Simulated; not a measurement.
## A short convergence ladder for SiS2 (C2, 6 atoms in the cell)

```yaml
crystal:
  lattice:
    - [-2.79351, 2.79351, 4.35867]
    - [2.79351, -2.79351, 4.35867]
    - [2.79351, 2.79351, -4.35867]
  atoms:
    - { symbol: Si, position: [0.75574, 0.25574, 0.50000] }
    - { symbol: Si, position: [0.00000, 0.00000, 0.00000] }
    - { symbol: S, position: [0.09201, 0.12500, 0.46701] }
    - { symbol: S, position: [0.87500, 0.34201, 0.96701] }
    - { symbol: S, position: [0.65799, 0.62500, 0.53299] }
    - { symbol: S, position: [0.37500, 0.90799, 0.03299] }
```

Base method: LDA (PW92), default PAW files made with PBE (plane waves).

Base settings: basis.ecutwfc = 420 eV; kpoints.mp_grid.grid = 6 6 6; hamiltonian.xc = lda; hamiltonian.pseudopotentials = {kind: paw} (the program's default PAW files); scf.occupations.method = fermi_dirac; scf.occupations.width = 0.05 eV.

**The width of Fermi-Dirac smearing**

The mesh stays at the base's, so the ladder's end is converged at best in this setting alone.

Only quantities that move along the ladder and can be compared are tabulated.

```csv
scf.occupations.width,free energy less the last step's (meV/atom),pressure (GPa),largest difference of a force vector from the last step's (eV/Å)
1 eV,-294.08,0.97,0.560
0.5 eV,-16.10,-2.31,0.066
0.2 eV,-0.02,-2.70,0.000
0.1 eV,0.00,-2.70,0.000
0.02 eV,0.00,-2.70,0.000
```

Widest scf.occupations.width that holds the free energy within 0.5 meV/atom of the last step, with all finer ones: 0.2 eV; the step before is off by 16 meV/atom.

Widest scf.occupations.width that holds the forces within 0.02 eV/Å of the last step, with all finer ones: 0.2 eV; the step before is off by 0.066 eV/Å.

Widest scf.occupations.width that holds the pressure within 0.5 GPa of the last step, with all finer ones: 0.5 eV; the step before is off by 3.7 GPa.

On the base run: the starting cell comes from a database of computed structures (which also holds hypothetical and non-ambient phases and stackings), without a prior relaxation at this level. Its lattice was rescaled by up to half a per cent. One atom was moved a little off its site on purpose. The program's pressure includes its estimate of the finite-basis (Pulay) stress.

Keys are those of the program.
